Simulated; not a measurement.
# MgS: one structure

Space group Pm-3m (No. 221); a = b = c = 3.2754 Å, α = β = γ = 90.00°

```json
[
 {"atom": "Mg", "site": "1a", "symmetry": "m-3m", "x": "0.0000", "y": "0.0000", "z": "0.0000"},
 {"atom": "S", "site": "1b", "symmetry": "m-3m", "x": "0.5000", "y": "0.5000", "z": "0.5000"}
]
```

### Question
Treat the ions as point charges Mg +2, S -2: what are the Madelung potentials and the lattice sum per formula unit?

### Answer
Ewald energy -35.79 eV per MgS (-3453 kJ/mol). Potentials: Mg (1a) -17.90 V, S (1b) 17.90 V (zero of potential: the cell average). This is the point-charge term alone, without repulsion, polarisation or covalency.

Relaxed structure: PBE, not spin-polarised, no dispersion term. This is a model phase: the elements were set into a structure type, and it need not exist. (spglib and pymatgen; tolerance 0.01 Å.)
